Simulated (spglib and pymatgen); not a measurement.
Space group C2/m (No. 12); a = 9.0194 Å, b = 6.0999 Å, c = 7.4339 Å, α = 90.00°, β = 114.23°, γ = 90.00°

```csv
atom,site,symmetry,x,y,z
Sr,2b,2/m,0.0000,0.5000,0.0000
Ni,4f,-1,0.2500,0.2500,0.5000
H,4i,m,0.2453,0.0000,0.2057
H,4i,m,0.4240,0.0000,0.3655
P,4i,m,0.0874,0.0000,0.7777
O,4i,m,0.2949,0.5000,0.0032
O,4i,m,0.2013,0.0000,0.6622
O,4i,m,0.3137,0.0000,0.3598
O,8j,1,0.0197,0.2109,0.2730
```

**Question.** Which lines does a powder of this crystal give with Cu Kα radiation (λ = 1.54184 Å)?

**Answer.** Simulated powder pattern, Cu Kα, λ = 1.54184 Å (kinematic, ideal powder, no thermal factors, no anomalous dispersion; the 30 strongest lines at most, above 1 %, up to 2θ = 90°):

```json
[
 {"2θ (°)": "13.06", "I/Imax (%)": "21", "hkl": "(001)"},
 {"2θ (°)": "19.59", "I/Imax (%)": "59", "hkl": "(-1 1 1)"},
 {"2θ (°)": "20.14", "I/Imax (%)": "53", "hkl": "(-2 0 1)"},
 {"2θ (°)": "26.29", "I/Imax (%)": "16", "hkl": "(002)"},
 {"2θ (°)": "26.33", "I/Imax (%)": "24", "hkl": "(-2 0 2)"},
 {"2θ (°)": "28.11", "I/Imax (%)": "70", "hkl": "(-1 1 2)"},
 {"2θ (°)": "29.68", "I/Imax (%)": "97", "hkl": "(201)"},
 {"2θ (°)": "32.18", "I/Imax (%)": "100", "hkl": "(021)"},
 {"2θ (°)": "33.22", "I/Imax (%)": "49", "hkl": "(-3 1 1)"},
 {"2θ (°)": "35.71", "I/Imax (%)": "24", "hkl": "(112)"},
 {"2θ (°)": "35.76", "I/Imax (%)": "31", "hkl": "(-3 1 2)"},
 {"2θ (°)": "35.80", "I/Imax (%)": "25", "hkl": "(-2 2 1)"},
 {"2θ (°)": "35.91", "I/Imax (%)": "14", "hkl": "(310)"},
 {"2θ (°)": "36.69", "I/Imax (%)": "37", "hkl": "(-2 0 3)+(220)"},
 {"2θ (°)": "39.78", "I/Imax (%)": "72", "hkl": "(-2 2 2)"},
 {"2θ (°)": "40.87", "I/Imax (%)": "11", "hkl": "(202)"},
 {"2θ (°)": "44.04", "I/Imax (%)": "27", "hkl": "(400)"},
 {"2θ (°)": "50.25", "I/Imax (%)": "33", "hkl": "(023)"},
 {"2θ (°)": "50.56", "I/Imax (%)": "20", "hkl": "(-4 2 1)"},
 {"2θ (°)": "51.06", "I/Imax (%)": "22", "hkl": "(222)"},
 {"2θ (°)": "54.12", "I/Imax (%)": "18", "hkl": "(004)"},
 {"2θ (°)": "54.20", "I/Imax (%)": "21", "hkl": "(-4 0 4)"},
 {"2θ (°)": "54.48", "I/Imax (%)": "12", "hkl": "(-3 3 1)"},
 {"2θ (°)": "55.37", "I/Imax (%)": "38", "hkl": "(-4 2 3)"},
 {"2θ (°)": "58.12", "I/Imax (%)": "14", "hkl": "(-2 2 4)"},
 {"2θ (°)": "60.32", "I/Imax (%)": "19", "hkl": "(421)"},
 {"2θ (°)": "60.73", "I/Imax (%)": "22", "hkl": "(040)"},
 {"2θ (°)": "69.04", "I/Imax (%)": "16", "hkl": "(241)"},
 {"2θ (°)": "69.75", "I/Imax (%)": "23", "hkl": "(-6 2 2)"},
 {"2θ (°)": "76.96", "I/Imax (%)": "14", "hkl": "(025)"}
]
```

The structure is the DFT-relaxed one (GGA, GGA+U or r2SCAN) of Materials Project entry mp-863262. Worked out with spglib and pymatgen to 0.01 Å.
